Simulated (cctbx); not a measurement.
**A disordered crystal of nominal LaCrPb2**

Cell a = 4.8020 Å, b = 19.3060 Å, c = 4.7590 Å, α = 90.00°, β = 90.00°, γ = 90.00°; space group Cmcm (no. 63); nominal formula LaCrPb2.

The data are simulated with cctbx, not measured: Cu Kα, λ = 1.54184 Å, to d = 0.83 Å, 70 % of the full sphere, strongest reflection 70000 counts, noise from counting, a 2 % proportional error and a noise floor of 4 counts (s.d.); no absorption.

With every site full:

```text
Rint 0.017, 254 unique reflections to 0.83 A
cycle     R1     wR2    GooF  max shift (A)
   1  0.2207  0.5565  37.678   0.01264
   5  0.0702  0.2140  14.492   0.00016
final R1 0.0702 wR2 0.2140 GooF 14.492  parameters 16  data/parameter 15.9
atom        x        y        z      Ueq    occ   su(xyz)  su(Uiso or U11)
Pb1    0.00000  0.25165  0.25000   0.0111  1.000  0.00015  0.0018
Pb2    0.50000  0.04315  0.25000  -0.0060  1.000  0.00011  0.0014  NPD
La1    0.50000  0.39023  0.25000  -0.0029  1.000  0.00017  0.0021  NPD
Cr1    0.50000  0.18541  0.25000  -0.0022  1.000  0.00052  0.0048  NPD
difference map: max 16.18 min -5.41 rms 1.62
Q1    0.0000  0.4578  0.7500    4   16.18  0.02 A from Pb2
Q2    0.0000  0.1188  0.7500    4   13.40  0.17 A from La1
Q3    0.0000  0.3206  0.7500    4    7.41  0.12 A from Cr1
Q4    0.0000  0.3235  0.2500    4    6.74  1.39 A from Pb1
Q5    0.0000  0.1765  0.2500    4    6.03  1.45 A from Pb1
Q6    0.0000  0.2437  0.2500    4    5.26  0.15 A from Pb1
```

With the occupancies of the suspect sites free, each still typed as its main element:

```text
Rint 0.017, 254 unique reflections to 0.83 A
cycle     R1     wR2    GooF  max shift (A)
   1  0.1847  0.4906  33.285   0.01097
  17  0.0059  0.0138   0.937   0.00000
final R1 0.0059 wR2 0.0138 GooF 0.935  parameters 17  data/parameter 14.9
atom        x        y        z      Ueq    occ   su(xyz)  su(Uiso or U11)
Pb1    0.00000  0.25139  0.25000   0.0032  0.750  0.00001  0.0001
Pb2    0.50000  0.04319  0.25000   0.0028  1.000  0.00001  0.0001
La1    0.50000  0.38971  0.25000   0.0043  1.000  0.00001  0.0001
Cr1    0.50000  0.18437  0.25000   0.0038  1.000  0.00003  0.0003
su of occupancy Pb1: 0.001
difference map: max 0.45 min -0.38 rms 0.11
Q1    0.2559  0.2490  0.2500    8    0.45  1.23 A from Pb1
Q2    0.0000  0.2252  0.5451    8    0.40  1.49 A from Pb1
Q3    0.0000  0.1673  0.2500    4    0.34  1.62 A from Pb1
Q4    0.1970  0.1063  0.2500    8    0.32  1.90 A from Pb2
Q5    0.0000  0.1234  0.0504    8    0.32  1.45 A from La1
Q6    0.0000  0.3934  0.6468    8    0.32  1.32 A from Pb2
```

**Question.** What is the disorder?

X-rays count electrons. Pb1 refines to 0.750(0.001), or 61.5 electrons; the site truly holds 0.75 Pb, 61.5 electrons, which is 0.750 of Pb. A value under 1 can't tell vacancies from a lighter guest, and one over 1 needs a heavier guest; chemistry or a second radiation must settle which. Occupancy correlates with U and the scale, so the match is approximate.

Freeing them takes R1 from 0.0702 to 0.0059 and GooF from 14.49 to 0.94.

This is a model crystal, built by substitution and not relaxed, with assumed displacement parameters.

Wall times of the underlying runs (cctbx, LaCrPb2), all on 1 thread of Arm Neoverse V2, shared host:

| run | wall time |
| --- | --- |
| refinement (altered settings) | 0.49 s |
| refinement | 1.1 s |

[Middle refinement cycles are left out of these outputs.]

[Logs are printed without paths, hosts, clocks, repeated set-up lines and the standing remarks that a program may print on its own settings, such as how far it seeks lower states.]
